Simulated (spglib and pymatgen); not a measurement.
**Sr(BiPd)₂ in P4/nmm**

Space group P4/nmm, origin choice 1 (No. 129); a = b = 4.8397 Å, c = 10.9368 Å, α = β = γ = 90.00°

```
atom  site  symmetry       x       y       z
----  ----  --------  ------  ------  ------
Sr      2c       4mm  0.0000  0.5000  0.2345
Bi      2b      -4m2  0.5000  0.5000  0.5000
Bi      2c       4mm  0.5000  0.0000  0.1243
Pd      2a      -4m2  0.0000  0.0000  0.0000
Pd      2c       4mm  0.5000  0.0000  0.3709
```

In the conventional cell, repeated periodically, the Sr atom at (0.0000, 0.5000, 0.2345) of the first cell is replaced by Sc; no atom relaxes.

### Question
Give the symmetry of the changed crystal and its independent sites.

### Answer
Tetragonal, point group 4mm (order 8, from 16), Pearson symbol tP10. Sites in one of the equivalent settings:

Space group P4mm (No. 99); a = b = 4.8397 Å, c = 10.9368 Å, α = β = γ = 90.00°

```tsv
atom	site	symmetry	x	y	z
Sc	1a	4mm	0.0000	0.0000	0.2345
Sr	1b	4mm	0.5000	0.5000	0.7655
Bi	2c	2mm.	0.0000	0.5000	0.5000
Bi	1a	4mm	0.0000	0.0000	0.8757
Bi	1b	4mm	0.5000	0.5000	0.1243
Pd	2c	2mm.	0.0000	0.5000	0.0000
Pd	1a	4mm	0.0000	0.0000	0.6291
Pd	1b	4mm	0.5000	0.5000	0.3709
```

The structure is the DFT-relaxed one (GGA, GGA+U or r2SCAN) of Materials Project entry mp-1078567. (spglib and pymatgen; tolerance 0.01 Å.)
